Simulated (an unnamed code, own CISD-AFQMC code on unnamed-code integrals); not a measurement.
HBClS, SMILES `S[B-]Cl` (excited triplet; H–S–B–Cl torsion 89°) (charge -1, multiplicity 3). This triplet is an excited state, 1.06 eV above the relaxed singlet at the level frozen-core CCSD(T)/aug-cc-pVTZ // B3LYP-D3(BJ)/def2-TZVPD (unnamed code).

Cartesian coordinates (Å):
SMILES: S[B-]Cl
```xyz
4

S     -0.9916    -0.1635     0.6338
B      0.6180     0.5815     0.2821
Cl     2.0990    -0.3238    -0.3714
H     -1.7254    -0.0942    -0.5444
```
Charge -1, spin multiplicity 3.

Frozen-core correlation energies in aug-cc-pVDZ at a geometry from B3LYP-D3(BJ)/def2-TZVPD, on an HF energy of -882.31003 Ha (<S^2> = 2.02). Wave-function levels are from the unnamed code, the walk from an own CISD-AFQMC code on the unnamed code integrals (time step 0.005/Ha, trial state from CCSD amplitudes, largest double 0.02).

```
level    correlation energy (mHa)
-------  ------------------------
MP2                        -360.3
CCSD                       -395.4
CCSD(T)                    -409.6
```

Q: What correlation energy does phaseless AFQMC give, and where does it lie among these levels?

A: -411.4 ± 0.4 mHa (one standard error). AFQMC minus each level: MP2 -51.1 mHa, CCSD -16.0 mHa, CCSD(T) -1.8 mHa.
